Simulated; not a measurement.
Unnamed-code run on SnSe2 (P-3m1, 3 atoms in the cell): self-consistent single point.

Method of the run: HSE06 (plane waves, PAW; the unnamed code).

```
CELL_PARAMETERS angstrom
      3.78350     0.00000     0.00000
     -1.89175     3.27661     0.00000
      0.00000     0.00000     6.38729
ATOMIC_POSITIONS crystal
  Sn 0.00000 0.00000 0.00000
  Se 0.66667 0.33333 0.75710
  Se 0.33333 0.66667 0.24290
```

Reference input (self-consistent single point, DFT, HSE06, plane waves, default PAW files): basis.ecutwfc = 420 eV; kpoints.mp_grid.grid = 6 6 3; hamiltonian.xc = hse06; hamiltonian.pseudopotentials = {kind: paw}, with the files named one by one; scf.occupations.method = fixed. This run's input differs from it in these lines:

Input for the unnamed code:
```diff
@@ -12,3 +12,3 @@
 kpoints:
-  mp_grid: { grid: [6, 6, 3] }
+  mp_grid: { grid: [8, 8, 4] }
 hamiltonian:
```

Output, abridged:

```
   [... inner SCF lines left out ...]
SCF 1 stopped early in 4 iterations: F = -16963.296233 eV  dr2 = 7.26e-6
Functional: x = pbe(κ = 0.804, μ = 0.2195149727645171) + 0.25 (exact − pbe) at short range (hse, ω = 0.20786987370883472 Å⁻¹), c = pbe(β = 0.06672455060314922); HSE06 as pw.x's `hse` composes it (authors' and Libxc's form: `xc: wpbeh`)
Exchange kernel: α = 0.2500, screened, ω = 0.2079 Å⁻¹, Wigner–Seitz truncation, v(0) = 1046.9105 eV·Å³, q-mesh 8×8×4, nearest image of the exchange supercell L = 25.55 Å, pair-density grid 15×15×27, without the augmentation charges, whose exchange [...]
   [... lines left out ...]
hybrid outer 2: dexx = +9.148e-7 eV, tail = 4.04e-8 eV, Δε = 3.54e-3 eV (about 1.34e-4 eV left of the loop's levels), ΔF = 1.10e-2 eV/Å (tail 1.95e-3)
Exchange kernel: α = 0.2500, screened, ω = 0.2079 Å⁻¹, Wigner–Seitz truncation, v(0) = 1046.9105 eV·Å³, q-mesh 8×8×4, nearest image of the exchange supercell L = 25.55 Å, pair-density grid 15×15×27, without the augmentation charges, whose exchange [...]
SCF 4 converged in 2 iterations: F = -16970.491461 eV  dr2 = 1.05e-10
hybrid outer 3: dexx = +4.235e-10 eV, tail = 4.91e-10 eV, Δε = 3.84e-5 eV (about 8.19e-6 eV left of the loop's levels), ΔF = 1.89e-4 eV/Å (tail 1.52e-4)
hybrid SCF converged: 3 outer / 14 inner (+4 warm-up), last move |dexx| = 4.23e-10 eV, tail = 4.91e-10 eV
Stability not checked (fock_operator)
Free energy (F): -16970.491461 eV
Frozen-core exchange: fock
Internal energy: -16970.491461 eV  (E = F + TS)
E sigma→0 (E₀):  -16970.491461 eV
Fermi energy:    7.189335 eV
--- Forces (eV/Å), atoms counted from 1 ---
  atom   1  Sn     0.00000000     0.00000000     0.00000000
  atom   2  Se    -0.00000000     0.00000000    -0.23029552
  atom   3  Se     0.00000000    -0.00000000     0.23029552
--- Stress (GPa, compression-positive) ---
        2.476378      -0.000000       0.000000
       -0.000000       2.476378       0.000000
        0.000000       0.000000       2.365837
  P = ⅓ Tr σ = 2.4395 GPa (24.395 kbar)
  The stress holds the Pulay correction. Without it, at fixed plane waves, as pw.x and ABINIT print it: P = 2.3927 GPa
```

The run converged, with 18 iterations in all over 4 SCF loops. Against the reference run the free energy goes down by 3.5 meV/atom, the pressure moves little (2.49 to 2.44 GPa), the largest force goes from 0.216 to 0.230 eV/Å and the gap on the mesh moves little (1.462 to 1.466 eV).

The starting cell comes from a database of computed structures (which also holds hypothetical and non-ambient phases and stackings), without a prior relaxation at this level. Its lattice was rescaled by a random factor within 2.5 % of one. The unnamed code's pressure includes its estimate of the finite-basis (Pulay) stress.

Cost on one core of a shared machine: roughly 2 min.
